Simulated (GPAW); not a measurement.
Consider AlN (wurtzite (AlN)1-x(ScN)x, x = 0, P6_3mc).

```cif
data_structure
_symmetry_space_group_name_H-M 'P 1'
_symmetry_Int_Tables_number 1
_cell_length_a 6.2240
_cell_length_b 5.3901
_cell_length_c 4.9820
_cell_angle_alpha 90.000
_cell_angle_beta 90.000
_cell_angle_gamma 90.000
_cell_volume 167.14
loop_
_atom_site_label
_atom_site_type_symbol
_atom_site_fract_x
_atom_site_fract_y
_atom_site_fract_z
_atom_site_occupancy
Al1 Al 0.00000 0.99996 0.00090 1
N2 N 0.00000 0.33314 0.11898 1
Al3 Al 0.00000 0.33333 0.50088 1
N4 N 0.00000 0.99999 0.61907 1
Al5 Al 0.25000 0.49997 0.00090 1
N6 N 0.25001 0.83313 0.11898 1
Al7 Al 0.25000 0.83333 0.50088 1
N8 N 0.25001 0.50000 0.61907 1
Al9 Al 0.50000 0.99997 0.00090 1
N10 N 0.50000 0.33314 0.11898 1
Al11 Al 0.50000 0.33333 0.50088 1
N12 N 0.50000 0.00000 0.61907 1
Al13 Al 0.75000 0.49997 0.00090 1
N14 N 0.74999 0.83313 0.11898 1
Al15 Al 0.75000 0.83333 0.50088 1
N16 N 0.74999 0.50000 0.61907 1
```

Absorber: atom 2, with 3 Al at 1.89 Å and 1 Al at 1.90 Å (tetrahedral). Method: GPAW, LDA, excited-electron core hole (neutral cell), 16-atom cell with 5.0 Å between holes, 4×4×4 k points, dipole transitions, Gaussian full width 0.9 eV up to 4 eV, rising linearly to 3.5 eV at 25 eV.

Q: Predict the near-edge structure at the N K edge.

Main maxima up to 23 eV above the zero (height): 2.3 eV (1.89), 4.8 eV (2.32), 7.0 eV (2.09), 10.9 eV (0.68) and 20.8 eV (1.14). A K edge sees empty p states on the absorber. The total-energy difference is 403.58 eV. One term is added: -7.76 eV, since the hole is spin-paired here and a spin-polarised one costs that much less in the free atom (computed apart). The photon energy is then 395.82 eV. The functional leaves an error in such absolute values: in the free atom LDA prices this hole 3.5 eV below PBE (computed apart), and PBE is itself good to a few eV.

The N K spectrum (energy from the bottom of the conduction band, which holds the excited electron; intensity scaled to a mean of 1 over the first 20 eV; polarised curves are means over the symmetry-equivalent atoms):

```
E (eV)  isotropic  ε ⊥ c  ε ∥ c
  -2.0       0.00   0.00   0.00
  -1.5       0.00   0.00   0.00
  -1.0       0.00   0.00   0.00
  -0.5       0.00   0.00   0.00
   0.0       0.01   0.01   0.00
   0.5       0.05   0.06   0.04
   1.0       0.29   0.27   0.33
   1.5       0.99   0.92   1.11
   2.0       1.76   1.73   1.81
   2.5       1.84   1.80   1.94
   3.0       1.55   1.47   1.72
   3.5       1.38   1.43   1.29
   4.0       1.55   1.78   1.10
   4.5       2.13   2.44   1.52
   5.0       2.27   2.41   1.99
   5.5       1.84   1.81   1.91
   6.0       1.55   1.49   1.69
   6.5       1.78   1.58   2.18
   7.0       2.09   1.84   2.58
   7.5       1.84   1.66   2.21
   8.0       1.33   1.25   1.48
   8.5       0.92   0.97   0.80
   9.0       0.68   0.81   0.42
   9.5       0.59   0.73   0.30
  10.0       0.60   0.73   0.35
  10.5       0.66   0.76   0.47
  11.0       0.68   0.71   0.62
  11.5       0.63   0.60   0.69
  12.0       0.53   0.48   0.65
  12.5       0.43   0.38   0.54
  13.0       0.37   0.33   0.46
  13.5       0.38   0.35   0.45
  14.0       0.43   0.41   0.46
  14.5       0.47   0.47   0.48
  15.0       0.49   0.49   0.49
  15.5       0.50   0.49   0.52
  16.0       0.53   0.50   0.58
  16.5       0.59   0.55   0.67
  17.0       0.70   0.66   0.78
  17.5       0.82   0.79   0.87
  18.0       0.93   0.93   0.93
  18.5       1.01   1.03   0.96
  19.0       1.06   1.11   0.97
  19.5       1.10   1.16   0.98
  20.0       1.12   1.19   0.99
  20.5       1.14   1.21   0.99
  21.0       1.14   1.21   1.00
  21.5       1.12   1.17   1.01
  22.0       1.06   1.09   1.01
  22.5       0.98   0.98   0.99
  23.0       0.89   0.86   0.96
  23.5       0.80   0.74   0.92
```

The holes are only 5.0 Å apart, so the shape is probably not converged with cell size; no larger cell was run here. The mesh is coarse (0.32 Å⁻¹ between points), so small maxima may be mesh ripples. Lifetime broadening is put in by hand, and intensities beyond about 20 eV depend on it and on the partial waves.

Measured cost of this study's runs, whether or not they are used above (GPAW, LDA, AlN, 16 atoms, cutoff 500 eV), all on 4 MPI ranks of Arm Neoverse V1, shared host:

| run | k-mesh | spectrum's k-mesh | empty bands | core hole | wall time |
| --- | --- | --- | --- | --- | --- |
| SCF | 4×5×5 | – | – | – | 44 s |
| core-level spectrum | 3×3×3 | 4×4×4 | 87 | XCH | 1.7 min |

[Banner, clock and machine lines of the logs are left out without a mark of their own.]

[Logs are printed without paths, hosts, clocks, repeated set-up lines and the standing remarks that a program may print on its own settings, such as how far it seeks lower states.]

[Hosts, paths, dates, database ids (printed as entryN), source tags and the programs' standing remarks are cut or masked in the printed files.]

[Lists of maxima count a maximum above −3 eV only where it reaches 4 % of the highest in the window and stands out from its surroundings by 2 % of it (1.5 % where it reaches 55 %); shoulders and weaker maxima are passed over, and of the rest the first, up to two pre-edge ones and the few strongest are named.]
